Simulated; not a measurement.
# Worked example: self-consistent single point of CuI (R3m, 2 atoms in the cell) in the unnamed code

Method: PBEsol, default PAW files made with PBE (plane waves; the unnamed code).

The input file:

Input for the unnamed code:
```yaml
crystal:
  lattice:
    - [0.000000, 3.040125, 3.040125]
    - [3.040125, 0.000000, 3.040125]
    - [3.040125, 3.040125, 0.000000]
  atoms:
    - { symbol: Cu, position: [0.004748, 0.004748, 0.004748] }
    - { symbol: I, position: [0.250000, 0.250000, 0.250000] }
basis:
  ecutwfc: 420.0
kpoints:
  mp_grid: { grid: [7, 7, 7] }
hamiltonian:
  xc: pbesol
  pseudopotentials: { kind: paw }
scf:
  occupations: { method: fermi_dirac, width: 0.05 }
output:
  forces: true
  eigenvalues: true
  stress: true
```

Output (repeated stretches shortened):

```
WARN dft: RAYON_NUM_THREADS=1 ignored (pool sized by the plan → 1); use --threads N
Pseudopotentials: kind: paw
Pseudopotential: Cu, paw, valence charge 19
Pseudopotential: I, paw, valence charge 17
Crystal: 2 atoms, lattice volume = 56.196 Å³
Basis set: ecut = 420 eV, 1067 PW (Γ), exchange–correlation on 60×60×60 points (8 copies of the dense FFT grid, shifted against one another)
Bands: 22, of which v1, the nominal top of the filled ones, is band 18 counted from 1 (17 counted from 0)
Symmetry: 6 space group operations
Space group: R3m (ITA 160), of the structure as read, at distance tolerance 3.8e-5 Å
k-points: 44 of 343 (time reversal used)
PAW frozen core: Cu, regenerated for the run's functional, and the local potential with it
PAW frozen core: I, regenerated for the run's functional, and the local potential with it
Initial density: superposition of atomic densities (neutral atoms: chi_scale 0, normalization atom), corrected by the library's trained network
Initial wavefunctions: pseudopotential atomic-orbital guess
Eigensolver: davidson
Functional: x = pbesol(κ = 0.804, μ = 0.12345679012345678), c = pbesol(β = 0.046)
SCF iter   1: F=—  HF=-14021.254079 eV  |F-HF|=—  |Δ(HF+E_count)|=         —  Δρ=7.76e-3  dr2=1.98e-2  ethr=1.77e-3  ⟨swp⟩=6.1  Hψ=4745  notcnv=0
all-band conjugate gradients solve this SCF's bands
preconditioner: auto → none
SCF iter   2: F=—  HF=-14021.257593 eV  |F-HF|=—  |Δ(HF+E_count)|=   3.51e-3  Δρ=9.82e-3  dr2=3.53e-2  ethr=5.50e-5  ⟨swp⟩=2.2  Hψ=2305  notcnv=0
SCF iter   3: F=—  HF=-14021.248878 eV  |F-HF|=—  |Δ(HF+E_count)|=   8.71e-3  Δρ=1.77e-3  dr2=9.81e-4  ethr=5.50e-5  ⟨swp⟩=2.2  Hψ=1861  notcnv=0
SCF iter   4: F=—  HF=-14021.248809 eV  |F-HF|=—  |Δ(HF+E_count)|=   6.97e-5  Δρ=3.92e-4  dr2=4.46e-5  ethr=2.72e-6  ⟨swp⟩=2.0  Hψ=1492  notcnv=0
SCF iter   5: F=—  HF=-14021.248830 eV  |F-HF|=—  |Δ(HF+E_count)|=   2.08e-5  Δρ=3.34e-5  dr2=4.07e-7  ethr=1.24e-7  ⟨swp⟩=2.0  Hψ=1304  notcnv=0
SCF iter   6: F=-14021.248829 eV  HF=-14021.248829 eV  |F-HF|=2.06e-8  |Δ(HF+E_count)|=   1.63e-7  Δρ=7.58e-6  dr2=3.53e-8  ethr=2.78e-10  ⟨swp⟩=7.4  Hψ=4775  notcnv=0
SCF 1 converged in 6 iterations: F = -14021.248829 eV  dr2 = 3.53e-8
SCF converged after 6 iterations
Free energy (F): -14021.248829 eV
Harris-Foulkes:  -14021.248829 eV  (|F-HF|=2.06e-8)
Internal energy: -14021.248829 eV  (E = F + TS)
E sigma→0 (E₀):  -14021.248829 eV
Entropy (-TS):   -0.000001 eV (-0.000 meV/atom)
Fermi energy:    8.409028 eV
--- Per-component energies (eV) ---
  E_band       = -874.619653
  E_kinetic    = 489.546937
  E_local      = -7644.356283  (includes V_loc(G=0)·N_el)
  E_nonlocal   = 317.622444
  E_hartree    = 3546.929960
  E_xc         = -213.376591
  E_vxc        = -240.170022  (∫ρ·V_xc dr)
  E_paw        = -6376.346744  (= ΣΔE_a)
  E_vpaw       = -891.114388  (= ΣTr[D̂ρ^β])
  E_aug_tail   = 0.000266  (compensation charges beyond the density's cutoff)
  E_ewald      = -4141.887161
  E_core_change = 0.618344  (= ΣΔE_core)
  E_smearing   = -0.000001  (= −TS)
  E_closure    = 0.000000  (closes the sum)
  Σ components = -14021.248829   (vs F -14021.248829, Δ=0.00e0)
--- Forces (eV/Å), atoms counted from 1 ---
  atom   1  Cu    -0.07104037    -0.07104037    -0.07104037
  atom   2  I      0.07102496     0.07102496     0.07102496
  max |Σ_I F_I| component: 1.54e-5 eV/Å
--- Stress (GPa, compression-positive) ---
       -2.834772       0.229627       0.229627
        0.229627      -2.834772       0.229627
        0.229627       0.229627      -2.834772
  P = ⅓ Tr σ = -2.8348 GPa (-28.348 kbar)
  The stress holds the Pulay correction. Without it, at fixed plane waves, as pw.x and ABINIT print it: P = -2.8803 GPa
--- Band table (eV; the first three rows and the last of 44) ---
  k-point 0: bands = ["-103.2760", "-60.8512", "-60.8366", "-60.8366", "-37.7873", "-37.7823", "-37.7823", "-37.7763", "-37.7763", "-6.1251", "4.1823", "4.3005", "4.3005", "6.0422", "6.0422", "7.8672", "7.8672", "7.8947", "8.8704", "12.7191", [...]
  k-point 1: bands = ["-103.2761", "-60.8512", "-60.8366", "-60.8366", "-37.7873", "-37.7823", "-37.7823", "-37.7763", "-37.7763", "-6.0334", "3.8940", "4.2092", "4.3017", "6.0342", "6.0371", "7.1406", "7.7344", "7.7402", "9.6916", "12.6111", [...]
  k-point 2: bands = ["-103.2761", "-60.8512", "-60.8366", "-60.8366", "-37.7872", "-37.7823", "-37.7822", "-37.7763", "-37.7761", "-5.8119", "3.0587", "4.2220", "4.2987", "6.0325", "6.0452", "6.4827", "7.4329", "7.4637", "10.0368", "13.2336", [...]
  k-point 43: bands = ["-103.2761", "-60.8513", "-60.8366", "-60.8366", "-37.7873", "-37.7819", "-37.7819", "-37.7764", "-37.7763", "-5.5350", "2.3726", "4.0423", "4.3368", "5.9940", "6.0452", "6.1347", "6.7695", "7.0263", "10.7193", "12.7981", [...]
```

The run converged in 6 iterations.

The starting cell has typed, rounded lattice constants, without a prior relaxation at this level. Its lattice was rescaled by up to half a per cent. One atom was moved a little off its site on purpose. Spin-orbit coupling is off. The unnamed code's pressure includes its estimate of the finite-basis (Pulay) stress.
